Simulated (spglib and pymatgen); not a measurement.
## Sr$_{5}$Cd$_{3}$: a form to analyse

Sr$_{5}$Cd$_{3}$: tetragonal, a = 8.7716 Å, b = 8.7716 Å, c = 16.4136 Å, α = 90.00°, β = 90.00°, γ = 90.00°.

### Question
Compute d for (203) and (-1 -2 3) and their interplanar angle.

### Answer
d(203) = 3.422 Å, d(-1 -2 3) = 3.188 Å, angle between normals 85.4°; both lie in the zone [6 -9 -4].

### Question
Compute d for (-2 3 3) and (1 -2 2) and their interplanar angle.

### Answer
d(-2 3 3) = 2.223 Å, d(1 -2 2) = 3.539 Å, angle between normals 130.0°; both lie in the zone [12 7 1].

### Question
Compute d for (223) and (121) and their interplanar angle.

### Answer
d(223) = 2.698 Å, d(121) = 3.815 Å, angle between normals 23.5°; both lie in the zone [-4 1 2].

The structure is the DFT-relaxed one (GGA, GGA+U or r2SCAN) of Materials Project entry mp-542484. (spglib and pymatgen; tolerance 0.01 Å.)
